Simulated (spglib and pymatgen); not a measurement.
**Nd2CO5 in Cmcm**

Space group Cmcm (No. 63); a = 3.922 Å, b = 7.050 Å, c = 15.688 Å, α = β = γ = 90.00°

| atom | site | symmetry | x | y | z |
|---|---|---|---|---|---|
| Nd | 8f | m.. | 0.0000 | 0.3356 | 0.0949 |
| C | 4c | m2m | 0.0000 | 0.0726 | 0.2500 |
| O | 8f | m.. | 0.0000 | 0.0142 | 0.6772 |
| O | 4c | m2m | 0.0000 | 0.2538 | 0.2500 |
| O | 8f | m.. | 0.0000 | 0.6645 | 0.0578 |

Question: Generate every atomic position in the conventional cell.

Answer: 32 atoms, in fractional coordinates:

```tsv
atom	x	y	z
Nd	0.0000	0.3356	0.0949
Nd	0.0000	0.3356	0.4051
Nd	0.0000	0.6644	0.5949
Nd	0.0000	0.6644	0.9051
Nd	0.5000	0.1644	0.5949
Nd	0.5000	0.1644	0.9051
Nd	0.5000	0.8356	0.0949
Nd	0.5000	0.8356	0.4051
C	0.0000	0.0726	0.2500
C	0.0000	0.9274	0.7500
C	0.5000	0.4274	0.7500
C	0.5000	0.5726	0.2500
O	0.0000	0.0142	0.6772
O	0.0000	0.0142	0.8228
O	0.0000	0.9858	0.1772
O	0.0000	0.9858	0.3228
O	0.5000	0.4858	0.1772
O	0.5000	0.4858	0.3228
O	0.5000	0.5142	0.6772
O	0.5000	0.5142	0.8228
O	0.0000	0.2538	0.2500
O	0.0000	0.7462	0.7500
O	0.5000	0.2462	0.7500
O	0.5000	0.7538	0.2500
O	0.0000	0.3355	0.5578
O	0.0000	0.3355	0.9422
O	0.0000	0.6645	0.0578
O	0.0000	0.6645	0.4422
O	0.5000	0.1645	0.0578
O	0.5000	0.1645	0.4422
O	0.5000	0.8355	0.5578
O	0.5000	0.8355	0.9422
```

Coordinates from mp-1173626 of the Materials Project (computed, not measured). Analysis: spglib and pymatgen, 0.01 Å.
